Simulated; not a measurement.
dichlorodifluoromethane (CCl₂F₂), SMILES FC(F)(Cl)Cl.

Geometry: PBE-D3(BJ)/def2-SVP.

Two levels are set side by side: PBE/def2-SVPD and CAM-B3LYP/def2-SVPD. Energy differences of separate SCF runs at the same geometry; the states with an electron removed or added have multiplicity 2 and 2. Differences are taken from unrounded values.

```tsv
quantity	CAM-B3LYP
vertical ionisation energy (eV)	12.22
vertical singlet–triplet gap (eV)	6.39
```

### Question
What does PBE give, and how far is it from CAM-B3LYP? (The exact figures need the calculation; the answer reports its results.)

### Answer

| quantity | PBE | PBE minus CAM-B3LYP |
|---|---|---|
| vertical ionisation energy (eV) | 11.55 | -0.67 |
| vertical singlet–triplet gap (eV) | 5.81 | -0.57 |
